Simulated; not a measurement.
Consider NbI2 (1T sheet).

The cell holds 3 atoms: 1 Nb and 2 I. Its edges and angles: a = 3.685 Å, b = 3.685 Å, c = 30.818 Å, α = 90.0°, β = 90.0°, γ = 120.0°. Vacuum lies along c.

```xyz
3
Lattice="0.0000 2.6054 2.6054 2.6054 -2.6054 0.0000 17.7930 17.7930 -17.7930" Properties=species:S:1:pos:R:3
Nb    5.6318    5.6318   -5.6318
I     8.4794    5.8740   -5.8740
I     5.3896    5.3896   -2.7842
```

The structure was relaxed with PBE. The structure was generated from a model, not taken from a measurement. The runs that relaxed it are not among those shown. The program's search for lower electronic states was switched off, so nothing shows that the state found is the lowest. Spin-orbit coupling is left out unless a run names it. PAW set soft_2, made with PBE.

A constrained-RPA run (non-magnetic PBE; Nb d, bands v2 to c3, 6×6×1 mesh, medium accuracy) builds 5 functions on bands 4.2 eV wide, with 3.0 electrons in the window. The bare on-site interaction is 9.5 eV and the bare J 0.31 eV.

Q: Estimate U, U′ and J.

On the Nb d shell, U = 2.98 eV (32 % of the bare value), U′ = 2.50 eV, J = 0.22 eV.

The parent state is non-magnetic and the interaction static (zero frequency); U depends on the window and the orbitals, so it belongs to this model alone.

Run time: 2.3 min on 8 threads of Intel Xeon Platinum 8375C at 2.90GHz (Ice Lake), shared host (SCF and constrained RPA, PBE, NbI2, 3 atoms, k-mesh 6×6×1, cutoff 420 eV, screening k-mesh 6×6×1).

[Paths, hosts, dates, memory and timing lines, banners, echoed tables and standing remarks are left out of the program output.]

[Logs are printed without paths, hosts, clocks, repeated set-up lines and the standing remarks that a program may print on its own settings, such as how far it seeks lower states.]

[Runs of the session that timed out or met a known fault of the program may be left out.]

[Hosts, paths, dates, database ids (printed as entryN), source tags and the programs' standing remarks are cut or masked in the printed files.]
